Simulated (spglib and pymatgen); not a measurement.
Space group Pm-3m (No. 221); a = 3.651 Å, b = 3.651 Å, c = 3.651 Å, α = 90.00°, β = 90.00°, γ = 90.00°

```tsv
atom	site	symmetry	x	y	z
Mn	3c	4/mm.m	0.0000	0.5000	0.5000
Ge	1a	m-3m	0.0000	0.0000	0.0000
```

### Question
Expand the sites to the full conventional cell.

### Answer
4 atoms, in fractional coordinates:

```
atom       x       y       z
----  ------  ------  ------
Mn    0.0000  0.5000  0.5000
Mn    0.5000  0.0000  0.5000
Mn    0.5000  0.5000  0.0000
Ge    0.0000  0.0000  0.0000
```

The structure is the DFT-relaxed one (GGA, GGA+U or r2SCAN) of Materials Project entry mp-20139. Worked out with spglib and pymatgen to 0.01 Å.
